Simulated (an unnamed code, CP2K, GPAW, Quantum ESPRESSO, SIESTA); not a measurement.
## Code comparison for LiCrS₂ (P1, 4 atoms in the cell)

Self-consistent single point.

```yaml
crystal:
  lattice:
    - [3.49430, 0.00000, 0.00000]
    - [-1.74715, 3.02615, 0.00000]
    - [0.00000, 0.00000, 5.97138]
  atoms:
    - { symbol: Li, position: [0.99911, 0.01088, 0.49096] }
    - { symbol: Cr, position: [0.97461, 0.98278, 0.99523], spin: 3.0 }
    - { symbol: S, position: [0.68711, 0.35449, 0.78626] }
    - { symbol: S, position: [0.33917, 0.65184, 0.22754] }
```
(The spins are starting values, not results.)

All programs got the same cell, k-point mesh and kind of occupations, and the same starting moments (in the unnamed code's words: kpoints.mp_grid.grid = 6 6 3; magnetization.spin_polarized = true; scf.occupations.method = fermi_dirac; scf.occupations.width = 0.02 eV); potentials, basis and cutoffs are each program's usual ones.

```csv
code,model,pressure (GPa),largest force (eV/Å),gap on the mesh (eV),size of the net moment (μB/atom),k-points,cutoff
Quantum ESPRESSO,"PBEsol, PseudoDojo standard norm-conserving (PBESOL) pseudopotentials",-1.84,1.252,0.776,0.75,56,95 Ry
SIESTA,"GGA PBEsol, numerical atomic orbitals DZP, PseudoDojo PBEsol standard norm-conserving potentials (rewritten from UPF to PSML)",-1.63,1.285,0.747,0.75,60,grid 350 Ry
CP2K,"PBEsol, GPW, DZVP-MOLOPT-SR-GTH basis, GTH-PBE potentials (GTH_POTENTIALS)",-1.67,1.342,0.860,0.75,56,grid 600 Ry
GPAW,"PBEsol, GPAW PAW datasets PBEsol (made by gpaw-setup)",-1.54,1.265,0.674,0.75,56,850 eV
unnamed code,"PBEsol, default PAW files made with PBE",-2.06,1.221,–,0.75,56,420 eV
```

Size of the force on each atom (eV/Å): Sizes of forces hide their directions.

```json
[
 {"code": "Quantum ESPRESSO", "Li1": "0.107", "Cr2": "1.252", "S3": "0.955", "S4": "0.613"},
 {"code": "SIESTA", "Li1": "0.140", "Cr2": "1.285", "S3": "1.013", "S4": "0.614"},
 {"code": "CP2K", "Li1": "0.117", "Cr2": "1.342", "S3": "1.018", "S4": "0.666"},
 {"code": "GPAW", "Li1": "0.110", "Cr2": "1.265", "S3": "0.988", "S4": "0.591"},
 {"code": "unnamed code", "Li1": "0.107", "Cr2": "1.221", "S3": "0.929", "S4": "0.616"}
]
```

A dash marks a value that a program does not give, or that is left out as unsure.

No gap is tabulated for the unnamed code: it is not read from that output, or partly filled or unconverged empty levels leave it unsure.

Gaps are read on the mesh.

The spread over the programs that give each value: pressure within 0.52 GPa; largest force within 0.121 eV/Å; gap on the mesh within 0.186 eV; size of the net moment within 0.00 μB/atom.

The starting cell comes from a database of computed structures (which also holds hypothetical and non-ambient phases and stackings), without a prior relaxation at this level. Its atoms were displaced at random from the sites of space group no. 164. On the unnamed code's run: With one magnetic atom in the cell only a parallel order is possible. In the base run, forces exceed 1 eV/Å.

### Question
Why do the programs differ, and what cannot be compared?

### Answer
Differences of this kind can come from the potentials, where these differ, and from what each basis and cutoff leave unconverged. The valence holds different numbers of electrons (Quantum ESPRESSO 29, SIESTA 29, CP2K 29, GPAW 19, the unnamed code 29). The zero of total energies and Fermi levels follows the potentials and each program's conventions, so they are not compared here. SIESTA and CP2K use small atom-centred bases, whose incompleteness enters pressures, forces and empty levels differently from a plane-wave cutoff. The unnamed code's pressure is given at a fixed set of plane waves, as the other plane-wave codes print theirs. Site moments depend on each program's spheres or projections; the total moment of the cell does not. The programs reduce the same mesh by symmetry to different extents, which changes the work and not the result. In the gap, CP2K (by 0.135) lies more than 0.12 eV from the median of the plane-wave programs. In the force vectors, SIESTA (by 0.099) and CP2K (by 0.091) lie more than 0.08 eV/Å from the median of the plane-wave programs.

The shared mesh is coarse (it stands for a supercell whose shortest vector is 18 Å), so the values are not converged in it.

Left out of this page: ABINIT and FLEUR (stopped by limits of time or memory).

Keys are those of the unnamed code.
